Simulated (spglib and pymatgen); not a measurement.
Space group R-3m, hexagonal axes (No. 166); a = b = 3.994 Å, c = 21.922 Å, α = β = 90.00°, γ = 120.00°

```json
[
 {"atom": "K", "site": "3b", "symmetry": "-3m", "x": "0.0000", "y": "0.0000", "z": "0.5000"},
 {"atom": "Er", "site": "3a", "symmetry": "-3m", "x": "0.0000", "y": "0.0000", "z": "0.0000"},
 {"atom": "S", "site": "6c", "symmetry": "3m", "x": "0.0000", "y": "0.0000", "z": "0.2663"}
]
```

Problem. Expand the sites to the full conventional cell.

Solution. 12 atoms, in fractional coordinates:

```json
[
 {"atom": "K", "x": "0.0000", "y": "0.0000", "z": "0.5000"},
 {"atom": "K", "x": "0.3333", "y": "0.6667", "z": "0.1667"},
 {"atom": "K", "x": "0.6667", "y": "0.3333", "z": "0.8333"},
 {"atom": "Er", "x": "0.0000", "y": "0.0000", "z": "0.0000"},
 {"atom": "Er", "x": "0.3333", "y": "0.6667", "z": "0.6667"},
 {"atom": "Er", "x": "0.6667", "y": "0.3333", "z": "0.3333"},
 {"atom": "S", "x": "0.0000", "y": "0.0000", "z": "0.2663"},
 {"atom": "S", "x": "0.0000", "y": "0.0000", "z": "0.7337"},
 {"atom": "S", "x": "0.3333", "y": "0.6667", "z": "0.4004"},
 {"atom": "S", "x": "0.3333", "y": "0.6667", "z": "0.9330"},
 {"atom": "S", "x": "0.6667", "y": "0.3333", "z": "0.0670"},
 {"atom": "S", "x": "0.6667", "y": "0.3333", "z": "0.5996"}
]
```

The structure is the DFT-relaxed one (GGA, GGA+U or r2SCAN) of Materials Project entry mp-4326. (spglib and pymatgen; tolerance 0.01 Å.)
